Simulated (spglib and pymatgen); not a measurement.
# Ho$_{4}$CdPt: one structure

```cif
data_Cd16Ho64Pt16
_chemical_formula_sum 'Ho64 Cd16 Pt16'
_space_group_name_H-M_alt 'F-43m'
_space_group_IT_number 216
_space_group_name_Hall 'F -4 2 3'
_cell_length_a 13.55626
_cell_length_b 13.55626
_cell_length_c 13.55626
_cell_angle_alpha 90.000
_cell_angle_beta 90.000
_cell_angle_gamma 90.000
loop_
_atom_site_label
_atom_site_type_symbol
_atom_site_symmetry_multiplicity
_atom_site_Wyckoff_symbol
_atom_site_fract_x
_atom_site_fract_y
_atom_site_fract_z
_atom_site_occupancy
Ho1 Ho 16 e 0.14747 0.14747 0.14747 1
Ho2 Ho 24 f 0.00000 0.00000 0.30994 1
Ho3 Ho 24 g 0.25000 0.25000 0.56417 1
Cd1 Cd 16 e 0.91839 0.91839 0.91839 1
Pt1 Pt 16 e 0.35678 0.35678 0.35678 1
```

**Question.** Which lines does a powder of this crystal give with Cu Kα radiation (λ = 1.54184 Å)?

**Answer.** Simulated powder pattern, Cu Kα, λ = 1.54184 Å (kinematic, ideal powder, no thermal factors, no anomalous dispersion; the 30 strongest lines at most, above 1 %, up to 2θ = 90°):

| 2θ (°) | d (Å) | I/Imax (%) | hkl |
|---|---|---|---|
| 11.31 | 7.827 | 9.4 | (111) |
| 21.74 | 4.087 | 4.2 | (311) |
| 22.72 | 3.913 | 4.6 | (222) |
| 28.70 | 3.110 | 16 | (331) |
| 32.35 | 2.767 | 38 | (422) |
| 34.37 | 2.609 | 100 | (511)+(333) |
| 37.53 | 2.396 | 37 | (440) |
| 39.32 | 2.291 | 9.0 | (531) |
| 39.90 | 2.259 | 2.9 | (442)+(600) |
| 43.79 | 2.067 | 2.2 | (533) |
| 46.41 | 1.957 | 4.2 | (444) |
| 47.92 | 1.898 | 6.8 | (551)+(711) |
| 48.42 | 1.880 | 4.5 | (640) |
| 51.80 | 1.765 | 11 | (731)+(553) |
| 54.12 | 1.695 | 2.5 | (800) |
| 55.48 | 1.656 | 4.9 | (733) |
| 55.93 | 1.644 | 3.9 | (644)+(820) |
| 57.70 | 1.598 | 38 | (660)+(822) |
| 59.01 | 1.565 | 14 | (555)+(751) |
| 62.41 | 1.488 | 4.0 | (911)+(753) |
| 68.92 | 1.362 | 13 | (933)+(755) |
| 69.32 | 1.356 | 3.0 | (860)+(10 0 0) |
| 70.89 | 1.329 | 7.0 | (10 2 0)+(862) |
| 72.07 | 1.311 | 13 | (951)+(773) |
| 75.54 | 1.259 | 5.9 | (10 4 0)+(864) |
| 81.22 | 1.184 | 3.7 | (955)+(11 3 1) |
| 84.21 | 1.150 | 3.1 | (973)+(11 3 3) |
| 86.07 | 1.130 | 7.7 | (884)+(12 0 0) |
| 87.18 | 1.118 | 13 | (11 5 1)+(777) |
| 89.03 | 1.100 | 14 | (10 6 4)+(12 2 2) |

Structure: Materials Project mp-1212306, relaxed with DFT. (spglib and pymatgen; tolerance 0.01 Å.)
